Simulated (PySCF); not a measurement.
Mg4, neutral, multiplicity 1.

```xyz
4

Mg     1.0901     1.0901     1.0901
Mg    -1.0901     1.0901    -1.0901
Mg    -1.0901    -1.0901     1.0901
Mg     1.0901    -1.0901    -1.0901
```
Charge 0, spin multiplicity 1.

Geometry: PBE0-D3(BJ)/def2-TZVP.

All values below come from KT2/pcSseg-2 (PySCF). Non-relativistic, no solvent.

Computed absolute GIAO shielding of each atom: isotropic value and principal components (ppm):
| atom | σ(iso) | σ11 | σ22 | σ33 | span |
|---|---|---|---|---|---|
| Mg1 | 708.6 | 686.9 | 719.5 | 719.5 | 32.6 |
| Mg2 | 708.6 | 686.9 | 719.5 | 719.5 | 32.6 |
| Mg3 | 708.6 | 686.9 | 719.5 | 719.5 | 32.6 |
| Mg4 | 708.6 | 686.9 | 719.5 | 719.5 | 32.6 |
